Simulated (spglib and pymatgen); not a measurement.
SmInNi in P-62m

Space group P-62m (No. 189); a = 7.4980 Å, b = 7.4980 Å, c = 3.8426 Å, α = 90.00°, β = 90.00°, γ = 120.00°

| atom | site | symmetry | x | y | z |
|---|---|---|---|---|---|
| Sm | 3g | m2m | 0.5855 | 0.5855 | 0.5000 |
| In | 3f | m2m | 0.2497 | 0.2497 | 0.0000 |
| Ni | 2c | -6.. | 0.3333 | 0.6667 | 0.0000 |
| Ni | 1b | -62m | 0.0000 | 0.0000 | 0.5000 |

Q: Expand the sites to the full conventional cell.

A: 9 atoms, in fractional coordinates:

```tsv
atom	x	y	z
Sm	0.0000	0.4145	0.5000
Sm	0.4145	0.0000	0.5000
Sm	0.5855	0.5855	0.5000
In	0.0000	0.7503	0.0000
In	0.2497	0.2497	0.0000
In	0.7503	0.0000	0.0000
Ni	0.3333	0.6667	0.0000
Ni	0.6667	0.3333	0.0000
Ni	0.0000	0.0000	0.5000
```

The structure is the DFT-relaxed one (GGA, GGA+U or r2SCAN) of Materials Project entry mp-1078856. (spglib and pymatgen; tolerance 0.01 Å.)
